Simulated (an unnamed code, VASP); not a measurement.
# BaNaSF: VASP beside the unnamed code, part 2 of 2

One calculation is typed for both programs; each brings its own data sets. How far apart do they land? The cell is invented: As first built, before any earlier steps moved the atoms or strained the cell (in the runner's words): Na for Cu in the BaCuSF structure of space group P4/nmm. It may not be a known or stable phase. The two relaxations start from unlike cells of this crystal (the structure described is the unnamed code's start), so only their ends are compared.

VASP 6.6.1 and the unnamed code.

So far: The starting structure; the unnamed code: relaxation of cell and atoms, PBE.

## Step 3: VASP: relaxation of cell and atoms, PBE

Level of this step: PBE; plane waves and PAW (Ba_sv, Na_pv, S, F); invented cell (VASP).

Its own start cell and the same functional, mesh and smearing now go to VASP, with its own data sets.

Lines of VASP's logs that name or quote its potential files are left out.

The input, INCAR:

```
SYSTEM = BaNaSF
PREC = Accurate
ENCUT = 600
EDIFF = 1E-07
NELM = 120
ISMEAR = 0
SIGMA = 0.03
LREAL = .FALSE.
ALGO = Normal
GGA = PE
NBANDS = 38
LORBIT = 11
LWAVE = .FALSE.
LCHARG = .FALSE.
ISIF = 3
IBRION = 2
NSW = 80
EDIFFG = -0.005
LASPH = .TRUE.
GGA_COMPAT = .FALSE.
NELMIN = 4
EFERMI = MIDGAP
KPAR = 2
```

The input, POSCAR:

```
BaNaSF
1.0
    4.3522026838      0.0000000000      0.0000000000
    0.0000000000      4.3522026838      0.0000000000
    0.0000000000      0.0000000000      9.8395266803
Ba Na S F
2 2 2 2
Direct
    0.0000000000      0.4999998835      0.8420764798
    0.4999998835      0.0000000000      0.1579235202
    0.4999998835      0.4999998835      0.5000000000
    0.0000000000      0.0000000000      0.5000000000
    0.0000000000      0.4999998835      0.3227856808
    0.4999998835      0.0000000000      0.6772143192
    0.4999998835      0.4999998835      0.0000000000
    0.0000000000      0.0000000000      0.0000000000
```

The input, KPOINTS:

```
Automatic mesh
0
Gamma
6 6 4
0 0 0
```

Potentials, in the order of the species: Ba_sv, Na_pv, S and F (PBE family, release 64).

Command:

```
$ mpirun -np 2 vasp_std
```

Numbers of over 12 decimals in the logs are rounded to 6 here.

What it wrote:

```text
[banner, memory and clock lines left out]
running    2 mpi-ranks, on    1 nodes
 distrk:  each k-point on    1 cores,    2 groups
 distr:  one band on    1 cores,    1 groups

 POSCAR found type information on POSCAR BaNaS F
 POSCAR found :  4 types and       8 ions
 LDA part: xc-table for (Slater+PW92), standard interpolation
 POSCAR, INCAR and KPOINTS ok, starting setup
 FFT: planning ... GRIDC
 FFT: planning ... GRID_SOFT
 FFT: planning ... GRID
 WAVECAR not read
 entering main loop
       N       E                     dE             d eps       ncg     rms          rms(c)
DAV:   1     0.612467493150E+03    0.61247E+03   -0.29957E+04  2280   0.170E+03
DAV:   2     0.311118210747E+02   -0.58136E+03   -0.55745E+03  2546   0.400E+02
DAV:   3    -0.358396231523E+02   -0.66951E+02   -0.65783E+02  2646   0.146E+02
DAV:   4    -0.398319439858E+02   -0.39923E+01   -0.39788E+01  3426   0.328E+01
DAV:   5    -0.399310292556E+02   -0.99085E-01   -0.99015E-01  3290   0.468E+00    0.101E+01
DAV:   6    -0.369902673908E+02    0.29408E+01   -0.11514E+01  2736   0.167E+01    0.536E+00
DAV:   7    -0.369996836380E+02   -0.94162E-02   -0.14154E+00  3106   0.511E+00    0.411E+00
DAV:   8    -0.370016998032E+02   -0.20162E-02   -0.61083E-02  2920   0.145E+00    0.199E+00
DAV:   9    -0.370164473532E+02   -0.14748E-01   -0.52360E-02  2716   0.142E+00    0.332E-01
DAV:  10    -0.370193795463E+02   -0.29322E-02   -0.61840E-03  3104   0.394E-01    0.183E-01
DAV:  11    -0.370203887951E+02   -0.10092E-02   -0.20679E-03  2626   0.240E-01    0.584E-02
DAV:  12    -0.370204535118E+02   -0.64717E-04   -0.34119E-04  3216   0.883E-02    0.157E-02
DAV:  13    -0.370204650912E+02   -0.11579E-04   -0.27123E-05  3128   0.250E-02    0.753E-03
DAV:  14    -0.370204678943E+02   -0.28031E-05   -0.80083E-06  2760   0.151E-02    0.392E-03
DAV:  15    -0.370204679012E+02   -0.69203E-08   -0.34891E-07  2602   0.272E-03
   1 F= -.37020468E+02 E0= -.37020468E+02  d E =-.370205E+02
 curvature:   0.00 expect dE= 0.000E+00 dE for cont linesearch  0.000E+00
 trial: gam= 0.00000 g(F)=  0.157E-05 g(S)=  0.323E-04 ort = 0.000E+00 (trialstep = 0.100E+01)
 search vector abs. value=  0.338E-04
 bond charge predicted
       N       E                     dE             d eps       ncg     rms          rms(c)
DAV:   1    -0.370206836293E+02   -0.21573E-03   -0.53944E-03  2844   0.527E-01    0.104E-01
DAV:   2    -0.370205103836E+02    0.17325E-03   -0.66986E-04  2780   0.142E-01    0.316E-02
DAV:   3    -0.370204882540E+02    0.22130E-04   -0.44723E-05  3144   0.427E-02    0.158E-02
DAV:   4    -0.370204839451E+02    0.43089E-05   -0.12250E-05  3110   0.188E-02    0.889E-03
DAV:   5    -0.370204852130E+02   -0.12679E-05   -0.17285E-06  3344   0.587E-03    0.314E-03
DAV:   6    -0.370204859363E+02   -0.72336E-06   -0.29944E-07  2266   0.256E-03    0.709E-04
DAV:   7    -0.370204860655E+02   -0.12914E-06   -0.43979E-08  1632   0.122E-03    0.263E-04
DAV:   8    -0.370204861224E+02   -0.56934E-07   -0.16856E-08  1578   0.908E-04
   2 F= -.37020486E+02 E0= -.37020486E+02  d E =-.182212E-04
 trial-energy change:   -0.000018  1 .order   -0.000019   -0.000034   -0.000005
 step:   1.2198(harm=  1.1617)  dis= 0.00019  next Energy=   -37.020487 (dE=-0.187E-04)
 reached required accuracy - stopping structural energy minimisation
```

From OUTCAR (step 3):

```text
ion  position               nearest neighbor table
   1  0.000  0.500  0.842-   7 2.67   8 2.67   8 2.67   7 2.67   6 3.48   6 3.48   6 3.48   6 3.48
                             2 4.37   2 4.37   2 4.37   2 4.37
   2  0.500  0.000  0.158-   7 2.67   8 2.67   8 2.67   7 2.67   5 3.48   5 3.48   5 3.48   5 3.48
                             1 4.37   1 4.37   1 4.37   1 4.37
   3  0.500  0.500  0.500-   5 2.79   6 2.79   5 2.79   6 2.79
   4  0.000  0.000  0.500-   5 2.79   6 2.79   5 2.79   6 2.79
   5  0.000  0.500  0.323-   3 2.79   4 2.79   4 2.79   3 2.79   2 3.48   2 3.48   2 3.48   2 3.48

  LATTYP: Found a simple tetragonal cell.
 ALAT       =     4.3522026838
 C/A-ratio  =     2.2608153607

 Subroutine GETGRP returns: Found 16 space group operations
 (whereof  8 operations were pure point group operations)

The static configuration has the point symmetry D_2d.
 The point group associated with its full space group is D_4h.

 Found     30 irreducible k-points:

   k-points           NKPTS =     30   k-points in BZ     NKDIM =     30   number of bands    NBANDS=     38

   dimension x,y,z NGX =    36 NGY =   36 NGZ =   80
   dimension x,y,z NGXF=    72 NGYF=   72 NGZF=  160

   ENCUT  =  600.0 eV  44.10 Ry    6.64 a.u.   8.69  8.69 19.65*2*pi/ulx,y,z

   NELECT =      60.0000    total number of electrons

 k-points in reciprocal lattice and weights: Automatic mesh
   0.00000000  0.00000000  0.00000000       0.007
   0.16666667  0.00000000  0.00000000       0.028
   0.33333333  0.00000000  0.00000000       0.028
   0.50000000  0.00000000  0.00000000       0.014
   0.16666667  0.16666667  0.00000000       0.028
   0.33333333  0.16666667  0.00000000       0.056
   0.50000000  0.16666667  0.00000000       0.028
   0.33333333  0.33333333  0.00000000       0.028
   0.50000000  0.33333333  0.00000000       0.028
[...]
0.50000000  0.33333333  0.50000000       0.028
   0.50000000  0.50000000  0.50000000       0.007

 average (electrostatic) potential at core
       1 -37.2087       2 -37.2087       3 -47.0150       4 -47.0150       5 -87.8777
       6 -87.8777       7 -77.3831       8 -77.3831

 E-fermi :   2.6582

 k-point     1 :       0.0000    0.0000    0.0000
  band No.  band energies     occupation
    ...
     26       0.7876      2.00000
     27       0.8847      2.00000
     28       0.8847      2.00000
     29       1.0784      2.00000
     30       1.0784      2.00000
     31       4.2381      0.00000
     32       4.7397      0.00000
     33       5.0403      0.00000
     34       5.9088      0.00000
     35       6.7161      0.00000
    ...

 k-point     2 :       0.1667    0.0000    0.0000
  band No.  band energies     occupation
    ...
     26       0.4948      2.00000
     27       0.6961      2.00000
     28       0.8451      2.00000
     29       0.8848      2.00000
     30       1.0597      2.00000
     31       4.7322      0.00000
     32       4.9385      0.00000
     33       5.5273      0.00000
     34       6.1844      0.00000
     35       6.7166      0.00000
    ...

 k-point     3 :       0.3333    0.0000    0.0000
  band No.  band energies     occupation
    ...
     26      -0.0394      2.00000
     27       0.4544      2.00000
     28       0.8273      2.00000
     29       0.8971      2.00000
     30       1.0069      2.00000
     31       5.1940      0.00000
     32       5.2347      0.00000
     33       6.1390      0.00000
     34       6.2755      0.00000
     35       6.5905      0.00000
    ...

  Total        0.0110343      0.0110343     -0.0217059      0.0000000      0.0000000     -0.0000000
  in kB        0.0949210      0.0949210     -0.1867211      0.0000000      0.0000000     -0.0000000
  external PRESSURE =       0.0010403 kB  Pullay stress =       0.0000000 kB

  energy-cutoff  :      600.00
  volume of cell :      186.25
      direct lattice vectors                 reciprocal lattice vectors
     4.351554717  0.000000000 -0.000000000     0.229802925  0.000000000 -0.000000000
     0.000000000  4.351554717  0.000000000     0.000000000  0.229802925  0.000000000
     0.000000000  0.000000000  9.835712938     0.000000000  0.000000000  0.101670312

 POSITION                                       TOTAL-FORCE (eV/Angst)
 -----------------------------------------------------------------------------------
      0.00000      2.17578      8.28258        -0.000000      0.000000     -0.001410
      2.17578      0.00000      1.55313         0.000000      0.000000      0.001410
      2.17578      2.17578      4.91786        -0.000000      0.000000      0.000000
      0.00000      0.00000      4.91786        -0.000000      0.000000      0.000000
      0.00000      2.17578      3.17494        -0.000000      0.000000      0.000116
      2.17578      0.00000      6.66077         0.000000      0.000000     -0.000116
      2.17578      2.17578      9.83571         0.000000     -0.000000      0.000000
      4.35155      0.00000      9.83571        -0.000000      0.000000      0.000000
 -----------------------------------------------------------------------------------
    total drift:                                0.001476      0.000100     -0.000000

  FREE ENERGIE OF THE ION-ELECTRON SYSTEM (eV)
  ---------------------------------------------------
  free  energy   TOTEN  =       -37.0204861224 eV

  energy  without entropy=      -37.0204861224  energy(sigma->0) =      -37.02048612

 reached required accuracy - stopping structural energy minimisation

 total charge
# of ion       s       p       d       tot
------------------------------------------
    1        2.000   5.628   0.220   7.848
    2        2.000   5.628   0.220   7.848
    3        0.077   5.997   0.000   6.074
    4        0.077   5.997   0.000   6.074
    5        1.315   2.413   0.000   3.728
    6        1.315   2.413   0.000   3.728
    7        1.731   4.361   0.000   6.092
    8        1.731   4.361   0.000   6.092
--------------------------------------------------
tot         10.246  36.797   0.441  47.484

[... 3 further parts left out ...]
```

CONTCAR:

```
BaNaSF
   1.00000000000000
     4.3515547165324389    0.0000000000000000   -0.0000000000000000
     0.0000000000000000    4.3515547165324389    0.0000000000000000
     0.0000000000000000    0.0000000000000000    9.8357129375855994
  Ba              Na              S               F
     2     2     2     2
Direct
     0.0000000000000000    0.4999998835000028    0.8420924934503379
     0.4999998835000028    0.0000000000000000    0.1579075065496621
     0.4999998835000028    0.4999998835000028    0.5000000000000000
     0.0000000000000000    0.0000000000000000    0.5000000000000000
     0.0000000000000000    0.4999998835000028    0.3227973200003533
     0.4999998835000028    0.0000000000000000    0.6772026799996467
     0.4999998835000028    0.4999998835000028    1.0000000000000000
     1.0000000000000000    0.0000000000000000    1.0000000000000000
```

## Step 4: Differences

Known differences besides the potentials themselves: the data sets hold 64 valence electrons in the unnamed code (on its default PAW (the set named soft_2) files) and 60 in VASP; the cutoff is 420 eV in the unnamed code and 600 eV in VASP; the unnamed code adds a Pulay correction to the stress that steers its cell, VASP none. Total energies have different zeros and are not compared.

The two programs side by side:

```csv
quantity,unnamed code,VASP,difference
volume (Å³),184.33,186.25,-1.03 %
"edge a after relaxation, in the typed setting (Å)",4.340,4.352,-0.27 %
"edge c after relaxation, in the typed setting (Å)",9.787,9.836,-0.50 %
```

## Step 5: Results

```yaml
difference_in_volume_relaxation_of_cell_and_atoms_pbe: -1.0 %
```

**Reading.** The difference in volume is -1.0 % (relaxation of cell and atoms, PBE), within the 1.2 % picked in this series as the mark of a large difference, as far as the stopping tolerances let one tell. The data sets hold unlike numbers of valence electrons (64 in the unnamed code and 60 in VASP), so part of the differences may come from the potentials. Such differences can come from data sets, numerical settings and the points named under the comparisons, not from the functional's error against experiment.

[Lines on the potential files, build, host, timing and source positions are cut from VASP's logs without a mark.]

[Logs are printed without paths, hosts, clocks, repeated set-up lines and the standing remarks that a program may print on its own settings, such as how far it seeks lower states.]

[Hosts, paths, dates, database ids (printed as entryN), source tags and the programs' standing remarks are cut or masked in the printed files.]

[VASP runs that did not converge can be left out without a line of their own.]
